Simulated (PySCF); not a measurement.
Gas-phase reaction: 2 CHF₂ ⇌ 2 F + CF + CH₂F

Computed with PySCF and rigid-rotor harmonic-oscillator thermochemistry at 1 bar. † marks an energy on the PBE0/def2-TZVP geometry and frequencies; other levels use their own. 6-31G* has spherical d functions here. Open shells (unrestricted): CHF₂ (multiplicity 2), F (multiplicity 2, electronic degeneracy 6), CF (multiplicity 2, electronic degeneracy 4), CH₂F (multiplicity 2). Spin-orbit splitting is ignored; it lowers the true energy and changes the entropy of F, CF. B3LYP is the form with VWN-RPA correlation. CHF₂, CH₂F: computed as isolated molecules; such fragments, hydroxides, amides, oligomers or adducts are transient or little studied in the gas. The harmonic model lacks anharmonicity and excited electronic states, which grow with temperature; levels with a mode under 35 cm⁻¹ are left out.

```json
[
 {"level": "B3LYP/6-31G*", "ΔE electronic, kJ": "891", "ΔH°(298 K), kJ": "874", "ΔS°(298 K), J/K": "257", "ΔG°(600 K), kJ": "717"},
 {"level": "B3LYP/def2-TZVP†", "ΔE electronic, kJ": "872", "ΔH°(298 K), kJ": "854", "ΔS°(298 K), J/K": "258", "ΔG°(600 K), kJ": "696"},
 {"level": "PBE0/def2-TZVP", "ΔE electronic, kJ": "897", "ΔH°(298 K), kJ": "879", "ΔS°(298 K), J/K": "258", "ΔG°(600 K), kJ": "722"},
 {"level": "r2SCAN/def2-TZVP†", "ΔE electronic, kJ": "910", "ΔH°(298 K), kJ": "892", "ΔS°(298 K), J/K": "258", "ΔG°(600 K), kJ": "734"},
 {"level": "LDA/def2-TZVP†", "ΔE electronic, kJ": "1139", "ΔH°(298 K), kJ": "1121", "ΔS°(298 K), J/K": "258", "ΔG°(600 K), kJ": "964"}
]
```
ΔH° is lowest at B3LYP/def2-TZVP† and highest at LDA/def2-TZVP†. No reference value is set beside these.
